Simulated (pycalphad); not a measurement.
An equivalent pycalphad script:

```python
from pycalphad import Database, equilibrium, calculate, variables as v
import numpy as np
db = Database('COST507.tdb')
comps = ['MG', 'AL', 'CU', 'VA']
phases = ['ALCU_DELTA', 'ALCU_EPSILON', 'ALCU_ETA', 'ALCU_PRIME', 'ALCU_THETA', 'ALCU_ZETA', 'ALMG_BETA', 'ALMG_EPS', 'ALMG_GAMMA', 'BCC_A2', 'CUMG2', 'FCC_A1', 'GAMMA_D83', 'GAMMA_H', 'HCP_A3', 'LAVES_C15', 'LAVES_C36', 'LIQUID', 'QPHASE', 'SPHASE', 'TAU', 'VPHASE']
eq = equilibrium(db, comps, phases, {v.X('AL'): 0.016, v.X('CU'): 0.0255, v.T: np.arange(1050, 349, -20), v.P: 101325, v.N: 1}, output=['HM', 'SM'])
```

Computed with pycalphad from the COST 507 light-alloy database (1999), at 1 atm. These are 1990s assessments: newer ones move some temperatures and phases. Amounts are mole fractions of atoms. Diffusion is slow at the low end, where real alloys seldom reach equilibrium.

Results at three of the temperatures:

```
T = 1050.00 K, P = 101325 Pa, N = 1 mol of atoms
G = -53140 J/mol, H = 29756 J/mol, S = 78.95 J/(mol K)  (SER reference)
chemical potentials (J/mol): Mg -51308, Al -83734, Cu -102800
phase             fraction      x(Mg)      x(Al)      x(Cu)
LIQUID              1.0000     0.9585     0.0160     0.0255
```

```
T = 750.00 K, P = 101325 Pa, N = 1 mol of atoms
G = -32048 J/mol, H = 11395 J/mol, S = 57.92 J/(mol K)  (SER reference)
chemical potentials (J/mol): Mg -30848, Al -56187, Cu -61981
phase             fraction      x(Mg)      x(Al)      x(Cu)
HCP_A3              0.9417     0.9970     0.0027   0.000239
LAVES_C15           0.0583     0.3359     0.2303     0.4338
```

```
T = 570.00 K, P = 101325 Pa, N = 1 mol of atoms
G = -22318 J/mol, H = 6143 J/mol, S = 49.93 J/(mol K)  (SER reference)
chemical potentials (J/mol): Mg -21150, Al -42906, Cu -53277
phase             fraction      x(Mg)      x(Al)      x(Cu)
HCP_A3              0.9391     0.9990     0.0010   1.27e-05
LAVES_C15           0.0609     0.3337     0.2475     0.4188
```

Changes of the phase set, refined by bisection:

| T (°C) | phases above | phases below |
|---|---|---|
| 620.3 | LIQUID | HCP_A3 + LIQUID |
| 524.8 | HCP_A3 + LIQUID | HCP_A3 + LAVES_C15 + LIQUID |
| 513.6 | HCP_A3 + LAVES_C15 + LIQUID | HCP_A3 + LAVES_C15 |
| 212.3 | HCP_A3 + LAVES_C15 | HCP_A3 + LAVES_C15 + LAVES_C36 |

Database names, with the compositions (at.%) that they take in these runs: LAVES_C15: Cu 41-44 Mg 33 Al 23-25; LAVES_C36: Cu 37 Mg 33 Al 29. HCP_A3 is hcp.
